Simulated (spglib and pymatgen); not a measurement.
## Pr3CCl5 structure problem

Space group C2/c (No. 15); a = 14.0055 Å, b = 8.7199 Å, c = 15.8863 Å, α = 90.00°, β = 97.26°, γ = 90.00°

```
atom  site  symmetry       x       y       z
----  ----  --------  ------  ------  ------
Pr      8f         1  0.2169  0.1264  0.2034
Pr      8f         1  0.1273  0.4120  0.4373
Pr      8f         1  0.3581  0.3547  0.0461
C       8f         1  0.2705  0.1189  0.0706
Cl      8f         1  0.0192  0.6354  0.0813
Cl      8f         1  0.3671  0.3527  0.2357
Cl      8f         1  0.0256  0.1239  0.0993
Cl      8f         1  0.1270  0.4081  0.2565
Cl      8f         1  0.2383  0.1397  0.4056
```

Primitive lattice vectors (Å):
```
 7.0027  -4.3600   0.0000
 7.0027   4.3600   0.0000
-2.0067   0.0000  15.7591
```

Task: Give the reciprocal lattice vectors (with 2π) and the volume of the Brillouin zone.

Result: rows in 1/Å:
```
 0.4486  -0.7206   0.0571
 0.4486   0.7206   0.0571
 0.0000   0.0000   0.3987
```

Zone volume 0.2578 Å⁻³.

Task: Reduce the Γ-centred 6×6×2 Monkhorst–Pack mesh by symmetry and time reversal: how many points are left?

Result: 26 of 72.

The structure is the DFT-relaxed one (GGA, GGA+U or r2SCAN) of Materials Project entry mp-571490. (spglib and pymatgen; tolerance 0.01 Å.)
